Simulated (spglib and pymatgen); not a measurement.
## Tb4MgIr in F-43m

Space group F-43m (No. 216); a = 13.7436 Å, b = 13.7436 Å, c = 13.7436 Å, α = 90.00°, β = 90.00°, γ = 90.00°

```tsv
atom	site	symmetry	x	y	z
Tb	24f	2.mm	0.0000	0.0000	0.3122
Tb	24g	2.mm	0.0625	0.2500	0.2500
Tb	16e	.3m	0.8460	0.8460	0.8460
Mg	16e	.3m	0.0789	0.0789	0.0789
Ir	16e	.3m	0.6412	0.6412	0.6412
```

How many optical modes are there at Γ, of which symmetry, and which show in IR and Raman spectra?

Point group -43m, 24 atoms in the primitive cell, 72 modes. Γ = 5A1 + 5E + 7T1 + 12T2. Acoustic: T2. IR active: 11T2. Raman active: 5A1 + 5E + 11T2. Silent: 7T1. (Labels as in phonopy's character tables, standard setting.)

Structure: Materials Project mp-567351, relaxed with DFT. (spglib and pymatgen; tolerance 0.01 Å.)
